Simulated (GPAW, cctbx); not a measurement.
# (NaCl)2(NaBr)2: what bonding does to one electron reflection, worked out

(NaCl)2(NaBr)2, P4/nmm (no. 129, origin choice 1), a = 4.1549 Å, b = 4.1549 Å, c = 11.7335 Å, α = 90.00°, β = 90.00°, γ = 90.00°.

```csv
atom,mult.,x,y,z
Br1,2,0,1/2,0.3711
Cl1,2,0,1/2,0.8794
Na1,2,1/2,0,0.8832
Na2,2,1/2,0,0.3659
```

The cell is a (NaCl)2(NaBr)2 superlattice along [001] of the rock-salt type, started at the mean lattice constant and relaxed freely, with no substrate.

A DFT run (GPAW, PBE, 450 eV, 6×6×2 k-points (along the axes of the calculation cell), Fermi–Dirac width 0.05 eV) gives the static X-ray structure factor of 102 as 52.498 e for the conventional cell; superposed free atoms give 51.717 e. **Problem.** Find the Fourier component V of the crystal potential and the two-beam extinction distance at 120 kV in both cases.

## Step 1: Geometry

The cell volume is Ω = 202.56 Å³ and d(102) = 3.3907 Å, so g = 1/d = 0.2949 Å⁻¹.

## Step 2: The nuclei

Electrons feel nuclei as well as electrons, so the nuclear charges are summed with the same phases.

Phase sums Σ exp(2πi h·x), turned so that the total is real and positive: Br +1.998, Cl +1.997, Na -3.976. Then F_Z = 35 × (+1.998) + 17 × (+1.997) + 11 × (-3.976) = 60.13 e. The electron term has the same sign for this reflection.

## Step 3: Mott–Bethe

Poisson's equation, term by term, gives V = (e/4πε₀)(F_Z − F)/(πΩg²), with e/4πε₀ = 14.3996 V Å.

The prefactor is 14.3996 × 3.3907²/(π × 202.56) = 0.26015 V per electron. Free atoms: (60.13 − 51.717) × 0.26015 = 2.188 V. Crystal: (60.13 − 52.498) × 0.26015 = 1.985 V. F changes by +1.51 % and V by -9.3 %: the same 0.78 e is measured against F_Z − F = 8.4 e in place of F = 51.7 e.

## Step 4: Extinction distance

In the two-beam case ξ = 1/(λU) with U = 2γm₀eV/h², that is ξ = 150.41 V Å²/(γλV).

At 120 kV, λ = 0.03349 Å and γ = 1.2348. Free atoms: ξ = 1662 Å. Crystal: ξ = 1833 Å. The thickness fringes go as sin²(πt/ξ), so the two patterns slip by a quarter of a period when t|1/ξ₁ − 1/ξ₀| = 1/4, at t ≈ 447 nm. Thermal motion, absorption and many-beam coupling, left out here, change a real pattern.

## Step 5: Answer

V(102) is 1.98 V against 2.19 V, and ξ is 1833 against 1662 Å. Limits: static atoms, two beams.

Measured cost of the runs behind these results (Na2BrCl), on shared hosts:

| program | run | level | atoms | k-mesh | cutoff | hardware | wall time |
| --- | --- | --- | --- | --- | --- | --- | --- |
| GPAW | relaxation | PBE | 8 | 6×6×2 | 570 eV | 4 MPI ranks of Arm Neoverse N1 | 5 min |
| GPAW | SCF and density | PBE | 8 | 6×6×2 | 450 eV | 4 MPI ranks of Arm Neoverse N1 | 37 s |
| cctbx | structure factors | – | – | – | – | 1 thread of Arm Neoverse N1 | 0.53 s |

Each time is that of one step. Some steps read the files of earlier runs, which need not all be listed here.

[Outputs are excerpts: Python notices, other lines and further rows are left out; steps that failed or that the build refused (PBEsol, TPSS) are not shown.]

[Logs are printed without paths, hosts, clocks, repeated set-up lines and the standing remarks that a program may print on its own settings, such as how far it seeks lower states.]
